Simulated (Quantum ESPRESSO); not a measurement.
Worked example: self-consistent single point of KMgH₃ (Pm-3m, 5 atoms in the cell) in Quantum ESPRESSO

Computed with LDA (PZ), GBRV 1.5 ultrasoft (LDA) pseudopotentials (plane waves; Quantum ESPRESSO 7.5).

The input file:

```fortran
&CONTROL
  calculation = 'scf',
  prefix = 'pwscf',
  outdir = './tmp/',
  pseudo_dir = './',
  tprnfor = .true.,
  tstress = .true.,
/
&SYSTEM
  ibrav = 1,
  celldm(1) = 7.5364167576,
  nat = 5,
  ntyp = 3,
  ecutwfc = 40,
  ecutrho = 200,
  occupations = 'fixed',
  nbnd = 15,
/
&ELECTRONS
  conv_thr = 1.0d-9,
  mixing_beta = 0.4,
/
ATOMIC_SPECIES
K     39.0983  k_lda_v1.4.uspp.F.UPF
Mg    24.3050  mg_lda_v1.4.uspp.F.UPF
H      1.0080  h_lda_v1.4.uspp.F.UPF
ATOMIC_POSITIONS {crystal}
K     0.0000000000    0.0000000000    0.0000000000
Mg    0.5000000000    0.5000000000    0.5000000000
H     0.5000000000    0.0000000000    0.5000000000
H     0.0000000000    0.5000000000    0.5000000000
H     0.5000000000    0.5000000000    0.0000000000
K_POINTS {automatic}
4 4 4  0 0 0
```

Output, abridged:

```
     G-vector sticks info
     --------------------
     sticks:   dense  smooth     PW     G-vecs:    dense   smooth      PW
     Sum         885     725    221                20341    14771    2517

     bravais-lattice index     =            1
     lattice parameter (alat)  =       7.5364  a.u.
     unit-cell volume          =     428.0502 (a.u.)^3
     number of atoms/cell      =            5
     number of atomic types    =            3
     number of electrons       =        22.00
     number of Kohn-Sham states=           15
     kinetic-energy cutoff     =      40.0000  Ry
     charge density cutoff     =     200.0000  Ry
     scf convergence threshold =      1.0E-09
     mixing beta               =       0.4000
     number of iterations used =            8  plain     mixing
     Exchange-correlation=  SLA  PZ   NOGX NOGC
                           (   1   1   0   0   0   0   0)

     crystal axes: (cart. coord. in units of alat)
               a(1) = (   1.000000   0.000000   0.000000 )
               a(2) = (   0.000000   1.000000   0.000000 )
               a(3) = (   0.000000   0.000000   1.000000 )

     reciprocal axes: (cart. coord. in units 2 pi/alat)
               b(1) = (  1.000000  0.000000  0.000000 )
               b(2) = (  0.000000  1.000000  0.000000 )
               b(3) = (  0.000000  0.000000  1.000000 )

     ./k_lda_v1.4.uspp.F.UPF
     Pseudo is Ultrasoft + core correction, Zval =  9.0
     Using radial grid of  841 points,  6 beta functions with:
     Q(r) pseudized with  6 coefficients,  rinner =    1.500   1.500   1.500
                                                       1.500   1.500

     ./mg_lda_v1.4.uspp.F.UPF
     Pseudo is Ultrasoft, Zval = 10.0
     Using radial grid of  821 points,  7 beta functions with:
     Q(r) pseudized with  8 coefficients,  rinner =    1.200   1.200   1.200
                                                       1.200   1.200

     ./h_lda_v1.4.uspp.F.UPF
     Pseudo is Ultrasoft, Zval =  1.0
     Using radial grid of  615 points,  2 beta functions with:
     Q(r) pseudized with  8 coefficients,  rinner =    0.700

     atomic species   valence    mass     pseudopotential
     K                 9.00    39.09830     K ( 1.00)
     Mg               10.00    24.30500     Mg( 1.00)
     H                 1.00     1.00800     H ( 1.00)

     48 Sym. Ops., with inversion, found

   Cartesian axes

     site n.     atom                  positions (alat units)
         1        K      tau(   1) = (   0.0000000   0.0000000   0.0000000  )
         2        Mg     tau(   2) = (   0.5000000   0.5000000   0.5000000  )
         3        H      tau(   3) = (   0.5000000   0.0000000   0.5000000  )
         4        H      tau(   4) = (   0.0000000   0.5000000   0.5000000  )
         5        H      tau(   5) = (   0.5000000   0.5000000   0.0000000  )

     number of k points=    10
                       cart. coord. in units 2pi/alat
        k(    1) = (   0.0000000   0.0000000   0.0000000), wk =   0.0312500
        k(    2) = (   0.0000000   0.0000000   0.2500000), wk =   0.1875000
        k(    3) = (   0.0000000   0.0000000  -0.5000000), wk =   0.0937500
   [... 7 lines left out ...]

     Dense  grid:    20341 G-vectors     FFT dimensions: (  36,  36,  36)

     Smooth grid:    14771 G-vectors     FFT dimensions: (  32,  32,  32)

     Initial potential from superposition of free atoms

     starting charge      21.1970, renormalised to      22.0000

     Self-consistent Calculation

     iteration #  1     ecut=    40.00 Ry     beta= 0.40
     Davidson diagonalization with overlap
     ethr =  1.00E-02,  avg # of iterations =  5.7

     total energy              =    -185.53847708 Ry
     estimated scf accuracy    <       0.65836700 Ry

     iteration #  2     ecut=    40.00 Ry     beta= 0.40
     Davidson diagonalization with overlap
     ethr =  2.99E-03,  avg # of iterations =  2.1

     total energy              =    -185.56386560 Ry
     estimated scf accuracy    <       0.08313022 Ry

     iteration #  3     ecut=    40.00 Ry     beta= 0.40
     Davidson diagonalization with overlap
     ethr =  3.78E-04,  avg # of iterations =  7.0

     total energy              =    -185.58606158 Ry
     estimated scf accuracy    <       0.00289608 Ry

   [... 4 blocks of this kind left out ...]

     iteration #  8     ecut=    40.00 Ry     beta= 0.40
     Davidson diagonalization with overlap
     ethr =  6.98E-10,  avg # of iterations =  2.6

     total energy              =    -185.58686925 Ry
     estimated scf accuracy    <       0.00000006 Ry

     iteration #  9     ecut=    40.00 Ry     beta= 0.40
     Davidson diagonalization with overlap
     ethr =  2.60E-10,  avg # of iterations =  2.0

     End of self-consistent calculation

          k = 0.0000 0.0000 0.0000 (  1839 PWs)   bands (ev):

   -70.4643 -37.9003 -37.9003 -37.9003 -25.6210  -9.2694  -9.2694  -9.2694
    -2.6046   2.6007   2.6007   8.7068   8.7068   8.7068  11.0367

          k = 0.0000 0.0000 0.2500 (  1815 PWs)   bands (ev):

   -70.4643 -37.9012 -37.9002 -37.9002 -25.6136  -9.4171  -9.2570  -9.2570
    -2.0017   1.6607   2.8365   8.4668   8.4668   9.1852   9.6991

   [... 8 blocks of this kind left out ...]

     highest occupied, lowest unoccupied level (ev):     3.1174    5.2616

!    total energy              =    -185.58686926 Ry
     estimated scf accuracy    <          8.6E-10 Ry

     The total energy is the sum of the following terms:
     one-electron contribution =    -129.63540753 Ry
     hartree contribution      =      65.29369869 Ry
     xc contribution           =     -27.41828433 Ry
     ewald contribution        =     -93.82687609 Ry

     convergence has been achieved in   9 iterations

     Forces acting on atoms (cartesian axes, Ry/au):

     atom    1 type  1   force =     0.00000000    0.00000000    0.00000000
   [... zero for the other atoms too ...]

     Total force =     0.000000     Total SCF correction =     0.000000

          total   stress  (Ry/bohr**3)                   (kbar)     P=      -27.34
  -0.00018584   0.00000000   0.00000000          -27.34        0.00        0.00
   0.00000000  -0.00018584   0.00000000            0.00      -27.34        0.00
   0.00000000   0.00000000  -0.00018584            0.00        0.00      -27.34

   JOB DONE.
```

The run converged in 9 iterations.

The starting cell comes from a database of computed structures (which also holds hypothetical and non-ambient phases and stackings), without a prior relaxation at this level.
